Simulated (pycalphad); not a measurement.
CALPHAD calculation (pycalphad, COST 507 light-alloy database (1999)), 1 atm. The database dates from 1999; later assessments differ in places, in temperatures and in the compounds included. Phase fractions are per mole of atoms.

### Question
Give the equilibrium state of Al-0.12Fe (at.%) at 575 K.

### Answer
```
T = 575.00 K, P = 101325 Pa, N = 1 mol of atoms
G = -18971 J/mol, H = 7104 J/mol, S = 45.35 J/(mol K)  (SER reference)
chemical potentials (J/mol): Al -18841, Fe -127176
phase             fraction      x(Al)      x(Fe)
FCC_A1              0.9949     1.0000   6.05e-07
AL13FE4             0.0051     0.7646     0.2354
```

Database names, with the compositions (at.%) that they take in these runs: AL13FE4: Al 76 Fe 24. FCC_A1 is fcc.
